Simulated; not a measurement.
Input and output of a zone-centre phonon calculation for a (001) slab of La (cut from a parent of space group no. 194; 4 atoms in the cell).

Level of theory: PBE, PAW files (plane waves).

```yaml
crystal:
  lattice:
    - [3.78796, 0.00000, 0.00000]
    - [-1.89398, 3.28047, 0.00000]
    - [0.00000, 0.00000, 25.03100]
  atoms:
    - { symbol: La, position: [0.00000, 0.00000, 0.68040] }
    - { symbol: La, position: [0.00000, 0.00000, 0.43987] }
    - { symbol: La, position: [0.33333, 0.66667, 0.31960] }
    - { symbol: La, position: [0.66667, 0.33333, 0.56013] }
```

Reference input (self-consistent single point, DFT, PBE, plane waves, PAW files): kpoints.mp_grid.grid = 13 13 1; hamiltonian.xc = pbe; hamiltonian.pseudopotentials = {kind: paw} (the program's default PAW files); scf.occupations.method = gaussian; scf.occupations.width = 0.05 eV. This run's input differs from it in these lines:

```diff
@@ -18,6 +18,5 @@
   occupations: { method: gaussian, width: 0.05 }
-output:
-  forces: true
-  eigenvalues: true
-  stress: true
+  convergence: { dr2_threshold: 1.0e-04 eV }
+phonons:
+  method: dfpt
```

Log, with long lists cut:

```
SCF iter   1: F=—  HF=-25002.755536 eV  |F-HF|=—  |Δ(HF+E_count)|=         —  Δρ=2.07e-2  dr2=3.09e1  ethr=3.10e-3  ⟨swp⟩=9.5  Hψ=8791  notcnv=0
all-band conjugate gradients solve this SCF's bands
preconditioner: auto → LDOS
SCF iter   2: F=—  HF=-25002.790527 eV  |F-HF|=—  |Δ(HF+E_count)|=   3.50e-2  Δρ=2.73e-2  dr2=8.02e1  ethr=3.10e-3  ⟨swp⟩=13.0  Hψ=9133  notcnv=0  defer=60  recentre
   [... lines left out ...]
SCF iter   8: F=—  HF=-25000.087199 eV  |F-HF|=—  |Δ(HF+E_count)|=   1.26e-4  Δρ=1.10e-4  dr2=8.47e-4  ethr=1.02e-5  ⟨swp⟩=1.1  Hψ=1320  notcnv=0  defer=10
SCF iter   9: F=-25000.087101 eV  HF=-25000.087172 eV  |F-HF|=7.07e-5  |Δ(HF+E_count)|=   2.71e-5  Δρ=4.79e-5  dr2=8.70e-5  ethr=2.27e-7  ⟨swp⟩=32.6  Hψ=23386  notcnv=0
solved again in the potential of the output density, not every published eigenvalue holds within its bar: 1040 eigenvalues moved, the lowest at band 0 …
SCF 1 converged in 9 iterations: F = -25000.087101 eV  dr2 = 8.70e-5
the response reads at least the filled bands of the reference SCF and the lowest empty band at each k-point, and that SCF's band table does not vouch for those …
DFPT response loops at Γ: preconditioner auto → none (partly filled bands, converged f_vac=0.440); β = 0.50; Broyden in place of MSR1
Free energy (F): -25000.087101 eV
Internal energy: -25000.077029 eV  (E = F + TS)
E sigma→0 (E₀):  -25000.082065 eV
Entropy (-TS):   -0.010072 eV (-2.518 meV/atom)
Fermi energy:    3.769569 eV
--- Phonons (Γ-DFPT): 8 representative perturbations + reference, on 49 of 169 k-points (Σ response iterations 40) ---
   [... lines left out ...]
  ASR residual: 2.388e-2 → 0.000e0 eV/Å²; symmetrization residual: 2.009e-5 eV/Å²
  ASR residual per site (eV/Å²): 2.14e-2 2.39e-2 1.28e-2 1.81e-2
  Γ frequencies (cm⁻¹): 0.00 0.00 0.00 20.05 20.05 38.03 39.38 39.38 49.05 49.05 71.38 76.20
  non-analytic LO–TO correction: not included (Born effective charges unavailable; polar crystals: no LO–TO splitting at Γ)
```

The run converged in 9 iterations. 

Summary of the result:
- Free energy E − TS (on the zero of these files) = -25000.0871 eV
- Fermi level (on the code's own zero) = 3.77 eV
- Zone-centre frequencies (cm⁻¹; negative means imaginary) = 0, 0, 0, 20, 20, 38, 39, 39, 49, 49, 71, 76

The starting cell comes from a database of computed structures (which also holds hypothetical and non-ambient phases and stackings), without a prior relaxation at this level. The slab is cut from that crystal, and its faces are unrelaxed. Its lattice was rescaled in the plane by a random factor within 2.5 % of one. The two faces of this cut differ, and no dipole correction was used.

Cost on one core of a shared machine: roughly 7 min.

Keys are those of the program.
